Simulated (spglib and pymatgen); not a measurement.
**Sr₂TiMnO₆: a form to analyse**

```
Sr2TiMnO6
1.0
   -2.75369     2.75369     3.89586
    2.75369    -2.75369     3.89586
    2.75369     2.75369    -3.89586
Sr Ti Mn O
2 1 1 6
Cartesian
  0.00000   2.75369   1.94793
  2.75369   0.00000   1.94793
  0.00000   0.00000   3.89586
  0.00000   0.00000   0.00000
  0.00000   0.00000   1.92767
  0.00000   0.00000   5.86405
  1.42972   1.35151   3.89586
  1.32397   1.40218   0.00000
 -1.35151   1.42972   3.89586
  4.10520   1.32397   0.00000
```

**Question.** Give the reciprocal lattice vectors (with 2π) and the volume of the Brillouin zone.

**Answer.** rows in 1/Å:
```
0.0000  1.1409  0.8064
1.1409  0.0000  0.8064
1.1409  1.1409  0.0000
```

Zone volume 2.099 Å⁻³.

**Question.** Reduce the Γ-centred 11×11×11 Monkhorst–Pack mesh by symmetry and time reversal: how many points are left?

**Answer.** 186 of 1331.

The structure is the DFT-relaxed one (GGA, GGA+U or r2SCAN) of Materials Project entry mp-1206645. By spglib and pymatgen, symprec 0.01 Å.
